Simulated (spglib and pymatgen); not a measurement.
Yb3S4 in Pnma

Space group Pnma (No. 62); a = 14.037 Å, b = 4.103 Å, c = 11.623 Å, α = β = γ = 90.00°

```
atom  site  symmetry       x       y       z
----  ----  --------  ------  ------  ------
Yb      4c       .m.  0.0936  0.2500  0.1125
Yb      4c       .m.  0.1053  0.7500  0.4536
Yb      4c       .m.  0.3616  0.2500  0.2916
S       4c       .m.  0.2267  0.7500  0.2036
S       4c       .m.  0.2462  0.2500  0.5233
S       4c       .m.  0.0422  0.2500  0.8867
S       4c       .m.  0.0094  0.2500  0.3589
```

The cell is strained by +3 % along [100]; perpendicular directions and fractional coordinates are kept.

Problem. Give the symmetry of the changed crystal and its independent sites.

Solution. Orthorhombic, point group mmm (order 8, from 8), Pearson symbol oP28. Geometry alone; nothing is said of energy. Sites in one of the equivalent settings:

Space group Pnma (No. 62); a = 14.458 Å, b = 4.103 Å, c = 11.623 Å, α = β = γ = 90.00°

| atom | site | symmetry | x | y | z |
|---|---|---|---|---|---|
| Yb | 4c | .m. | 0.0936 | 0.2500 | 0.1125 |
| Yb | 4c | .m. | 0.1053 | 0.7500 | 0.4536 |
| Yb | 4c | .m. | 0.3616 | 0.2500 | 0.2916 |
| S | 4c | .m. | 0.2267 | 0.7500 | 0.2036 |
| S | 4c | .m. | 0.2462 | 0.2500 | 0.5233 |
| S | 4c | .m. | 0.0422 | 0.2500 | 0.8867 |
| S | 4c | .m. | 0.0094 | 0.2500 | 0.3589 |

Structure: Materials Project mp-540678, relaxed with DFT. (spglib and pymatgen; tolerance 0.01 Å.)
